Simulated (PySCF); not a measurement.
Gas-phase reaction: InCl₃.NH₃ + InCl = 2 InCl₂ + NH₃

Method: PySCF energies plus ideal-gas RRHO corrections (1 bar). † marks an energy on the PBE0/def2-TZVP geometry and frequencies; other levels use their own. MP2 freezes the core. Open shells (unrestricted): InCl₂ (multiplicity 2); the rest are closed-shell singlets. B3LYP is the form with VWN-RPA correlation. In: scalar-relativistic def2 core potential, no spin-orbit coupling. Adducts (InCl₃.NH₃) have no counterpoise correction, and HF, PBE, BLYP, B3LYP and PBE0 lack dispersion. InCl₃.NH₃, InCl₂: computed as isolated molecules; such fragments, hydroxides, amides, oligomers or adducts are transient or little studied in the gas. MP2 isn't extrapolated to the basis-set limit.

| level | ΔH°(298 K), kJ |
|---|---|
| B3LYP/def2-TZVP† | 266 |
| BLYP/def2-TZVP† | 246 |
| HF/def2-TZVP† | [?] |
| MP2/def2-SVP† | [?] |
| MP2/def2-TZVPP† | 323 |
| PBE/def2-SVP | 284 |
| PBE0/def2-SVP† | [?] |
| PBE0/def2-TZVP | 276 |
| r2SCAN/def2-TZVP† | 273 |
| LDA/def2-TZVP† | [?] |

Q: Fill in the missing entries.

A: 
- HF/def2-TZVP†, ΔH°(298 K), kJ: 235
- MP2/def2-SVP†, ΔH°(298 K), kJ: 315
- PBE0/def2-SVP†, ΔH°(298 K), kJ: 298
- LDA/def2-TZVP†, ΔH°(298 K), kJ: 306
